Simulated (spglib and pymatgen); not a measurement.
```cif
data_Rh2Tc6
_chemical_formula_sum 'Tc6 Rh2'
_space_group_name_H-M_alt 'P63/mmc'
_space_group_IT_number 194
_space_group_name_Hall '-P 6c 2c'
_cell_length_a 5.48342
_cell_length_b 5.48342
_cell_length_c 4.32565
_cell_angle_alpha 90.000
_cell_angle_beta 90.000
_cell_angle_gamma 120.000
loop_
_atom_site_label
_atom_site_type_symbol
_atom_site_symmetry_multiplicity
_atom_site_Wyckoff_symbol
_atom_site_fract_x
_atom_site_fract_y
_atom_site_fract_z
_atom_site_occupancy
Tc1 Tc 6 h 0.15962 0.31924 0.25000 1
Rh1 Rh 2 d 0.66667 0.33333 0.25000 1
```

Task: How many optical modes are there at Γ, of which symmetry, and which show in IR and Raman spectra?

Result: Point group 6/mmm, 8 atoms in the primitive cell, 24 modes. Γ = A1g + A2g + 2B1g + E1g + 3E2g + 2A2u + B1u + B2u + 3E1u + E2u. Acoustic: A2u + E1u. IR active: A2u + 2E1u. Raman active: A1g + E1g + 3E2g. Silent: A2g + 2B1g + B1u + B2u + E2u. (Labels as in phonopy's character tables, standard setting.)

Task: State what symmetry allows for the dielectric, piezoelectric and elastic tensors.

Result: 
| Item | Result |
|---|---|
| Point group | 6/mmm |
| Centre of inversion | yes |
| Chiral (Sohncke) group | no |
| Spontaneous polarisation | forbidden |
| Dielectric tensor | 2 independent; non-zero ε11, ε22, ε33 |
| Piezoelectric tensor | all zero |
| Elastic tensor | 5 independent; non-zero C11, C12, C13, C22, C23, C33, C44, C55, C66 |

(Cartesian frame: a along x, b in the xy plane; Voigt indices.)

Coordinates from mp-861626 of the Materials Project (computed, not measured). (spglib and pymatgen; tolerance 0.01 Å.)
